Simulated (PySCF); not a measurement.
Gas-phase reaction: 3 vinylsilane + 4 C3H6 (propylene) ⇌ 3 Si(CH3)4 + 3 C2H2 (acetylene)

Computed with PySCF (xtb for GFN2) and rigid-rotor harmonic-oscillator thermochemistry at 1 bar. † marks an energy on the PBE0/def2-TZVP geometry and frequencies; other levels use their own. MP2 freezes the core. All species are closed-shell singlets. MP2 isn't extrapolated to the basis-set limit.

PBE0/def2-TZVP gives ΔH°(298 K) = -267 kJ.

### Question
What do M06-2X/def2-TZVP†, MP2/def2-TZVPP†, GFN2-xTB give?

### Answer
M06-2X/def2-TZVP†: -321 kJ; MP2/def2-TZVPP†: -367 kJ; GFN2-xTB: 181 kJ. For scale, ΔH°(298 K) is -267 kJ at this level, -316 kJ at ωB97M-V/def2-TZVP†, and runs from -367 to 181 kJ over the 18 levels computed († marks an energy on the PBE0/def2-TZVP geometry).
